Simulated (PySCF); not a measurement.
Gas-phase reaction: 2 GaHCl2 ⇌ GaH2Cl + GaCl3

Computed with PySCF and rigid-rotor harmonic-oscillator thermochemistry at 1 bar. † marks an energy on the PBE0/def2-TZVP geometry and frequencies; other levels use their own. 6-31G* has spherical d functions here. All species are closed-shell singlets. B3LYP is the form with VWN-RPA correlation. Ga: all electrons, no relativistic terms. GaHCl2, GaH2Cl: computed as isolated molecules; such fragments, hydroxides, amides, oligomers or adducts are transient or little studied in the gas. The harmonic model lacks anharmonicity and excited electronic states, which grow with temperature; levels with a mode under 35 cm⁻¹ are left out.

ΔH° and ΔS° at 298 K: B3LYP/6-31G* 18 kJ, -10 J/K; B3LYP/def2-TZVP† 19 kJ, -10 J/K; BLYP/def2-TZVP† 19 kJ, -10 J/K.

With the heat capacities included, give log10 K (1 bar) at 600, 1200, 1400, 1800, 2500 K from B3LYP/6-31G*, B3LYP/def2-TZVP†, BLYP/def2-TZVP†.


```
T (K)  B3LYP/6-31G*  B3LYP/def2-TZVP†  BLYP/def2-TZVP†
-----  ------------  ----------------  ---------------
600            -2.1              -2.2             -2.2
1200           -1.3              -1.3             -1.4
1400           -1.2              -1.2             -1.3
1800           -1.1              -1.1             -1.1
2500           -0.9              -0.9             -0.9
```
